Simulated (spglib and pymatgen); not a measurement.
## La₃AsI₃ structure problem

La3AsI3: cubic, a = 12.6601 Å, b = 12.6601 Å, c = 12.6601 Å, α = 90.00°, β = 90.00°, γ = 90.00°.

Q: Compute d for (1 2 -1) and (121) and their interplanar angle.

A: d(1 2 -1) = 5.168 Å, d(121) = 5.168 Å, angle between normals 48.2°; both lie in the zone [2 -1 0].

Q: Give the spacings of the planes (2 3 -2) and (3 2 -1) and the angle between them.

A: d(2 3 -2) = 3.071 Å, d(3 2 -1) = 3.384 Å, angle between normals 24.8°; both lie in the zone [1 -4 -5].

Q: Compute d for (301) and (1 -1 0) and their interplanar angle.

A: d(301) = 4.003 Å, d(1 -1 0) = 8.952 Å, angle between normals 47.9°; both lie in the zone [1 1 -3].

Coordinates from mp-29997 of the Materials Project (computed, not measured). Analysis: spglib and pymatgen, 0.01 Å.
